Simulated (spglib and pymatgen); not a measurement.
# K₂NaErCl₆ in Fm-3m

Space group Fm-3m (No. 225); a = 10.6784 Å, b = 10.6784 Å, c = 10.6784 Å, α = 90.00°, β = 90.00°, γ = 90.00°

```csv
atom,site,symmetry,x,y,z
K,8c,-43m,0.2500,0.2500,0.2500
Na,4b,m-3m,0.5000,0.5000,0.5000
Er,4a,m-3m,0.0000,0.0000,0.0000
Cl,24e,4m.m,0.0000,0.0000,0.2439
```

Expand the sites to the full conventional cell.

40 atoms, in fractional coordinates:

```
atom       x       y       z
----  ------  ------  ------
K     0.2500  0.2500  0.2500
K     0.2500  0.2500  0.7500
K     0.2500  0.7500  0.2500
K     0.2500  0.7500  0.7500
K     0.7500  0.2500  0.2500
K     0.7500  0.2500  0.7500
K     0.7500  0.7500  0.2500
K     0.7500  0.7500  0.7500
Na    0.0000  0.0000  0.5000
Na    0.0000  0.5000  0.0000
Na    0.5000  0.0000  0.0000
Na    0.5000  0.5000  0.5000
Er    0.0000  0.0000  0.0000
Er    0.0000  0.5000  0.5000
Er    0.5000  0.0000  0.5000
Er    0.5000  0.5000  0.0000
Cl    0.0000  0.0000  0.2439
Cl    0.0000  0.0000  0.7561
Cl    0.0000  0.2439  0.0000
Cl    0.0000  0.2561  0.5000
Cl    0.0000  0.5000  0.2561
Cl    0.0000  0.5000  0.7439
Cl    0.0000  0.7439  0.5000
Cl    0.0000  0.7561  0.0000
Cl    0.2439  0.0000  0.0000
Cl    0.2439  0.5000  0.5000
Cl    0.2561  0.0000  0.5000
Cl    0.2561  0.5000  0.0000
Cl    0.5000  0.0000  0.2561
Cl    0.5000  0.0000  0.7439
Cl    0.5000  0.2439  0.5000
Cl    0.5000  0.2561  0.0000
Cl    0.5000  0.5000  0.2439
Cl    0.5000  0.5000  0.7561
Cl    0.5000  0.7439  0.0000
Cl    0.5000  0.7561  0.5000
Cl    0.7439  0.0000  0.5000
Cl    0.7439  0.5000  0.0000
Cl    0.7561  0.0000  0.0000
Cl    0.7561  0.5000  0.5000
```

The structure is the DFT-relaxed one (GGA, GGA+U or r2SCAN) of Materials Project entry mp-1111647. By spglib and pymatgen, symprec 0.01 Å.
